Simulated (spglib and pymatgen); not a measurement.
The cell below is in an arbitrary setting: basis, origin, orientation and order of atoms are not standard.

```
DyWClO4
1.0
   -6.27866     3.01987     0.45553
   -6.57604    -1.85061     4.55177
    8.90440    -6.26511     9.06318
Cl Dy O W
2 2 8 2
Direct
  0.51455   0.18978   0.92295
  0.08063   0.18978   0.94599
  0.95633   0.18978   0.71192
  0.63885   0.18978   0.15702
  0.53627   0.18978   0.63808
  0.01982   0.80582   0.42697
  0.72724   0.80582   0.82593
  0.94700   0.18978   0.38887
  0.86794   0.57374   0.04301
  0.05891   0.18978   0.23086
  0.57536   0.57374   0.44197
  0.64818   0.18978   0.48007
  0.39483   0.18978   0.29772
  0.20035   0.18978   0.57122
```

Problem. Reduce this cell to its standard setting and name the space group.

Solution. Monoclinic, point group 2/m, Pearson symbol mS28; the primitive cell holds 14 atoms. Sites, in one of the equivalent choices of origin:

Space group C2/m (No. 12); a = 10.394 Å, b = 7.371 Å, c = 6.982 Å, α = γ = 90.00°, β = 107.61°

| atom | site | symmetry | x | y | z |
|---|---|---|---|---|---|
| Dy | 4i | m | 0.2226 | 0.0000 | 0.1187 |
| W | 4i | m | 0.1368 | 0.5000 | 0.2660 |
| Cl | 4i | m | 0.0115 | 0.0000 | 0.7715 |
| O | 4i | m | 0.4544 | 0.0000 | 0.1950 |
| O | 4i | m | 0.2964 | 0.0000 | 0.4649 |
| O | 8j | 1 | 0.1995 | 0.3080 | 0.1542 |

Structure: Materials Project mp-1103766, relaxed with DFT. Worked out with spglib and pymatgen to 0.01 Å.
